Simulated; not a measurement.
Troubleshooting the program: a failed run on La2Os (P1, 6 atoms in the cell). The aim is a self-consistent single point with DFT, PBEsol, plane waves, default PAW files made with PBE.

Cell that was meant: a = 7.1511 Å, b = 7.1511 Å, c = 7.1511 Å, α = 60.00°, β = 60.00°, γ = 60.00°.

Part of the input:

Input for the program:
```yaml
kpoints:
  mp_grid:
    grid: [4, 4, 4]
    shift: [1, 1, 1]
hamiltonian:
  xc: pbesol
  pseudopotentials:
```

Output (repeated stretches shortened):

```
Error: invalid value for `kpoints.mp_grid.shift`: each number counts steps of the mesh from Γ, half a step is 0.5 and a whole step moves no point: type 0.5 for a flag of 1, and leave whole steps out of any other number: each must be finite and in (-1, 1); got [1, 1, 1]
```

Question: From the messages shown, name the fault and mend the input.

Answer: The fault is a mesh shift typed as a flag of 1. The shift is counted in steps of the mesh here, so half a step is 0.5; the flag 1 belongs to another code's convention. To fix it, type 0.5 for half a step, or no shift. The program stopped before any SCF iteration.

The sound input it was made from differs as follows (other fixes are possible):
```diff
-    shift: [1, 1, 1]
```

With that input, the run converged in 9 iterations: free energy E − TS (on the zero of these files) -47132.3742 eV; Fermi level (on the code's own zero) 7.66 eV; pressure -11.60 GPa; largest force (vector length) 0.711 eV/Å (DFT, PBEsol, plane waves, default PAW files made with PBE).

On the sound input: the starting cell was generated: these elements placed on a structure prototype, without a prior relaxation; it need not be a known phase or ordering of this composition. Its atoms were displaced at random. Spin polarisation is off. With a pressure of about -12 GPa the cell is away from its equilibrium volume at this level. The program's pressure includes its estimate of the finite-basis (Pulay) stress.
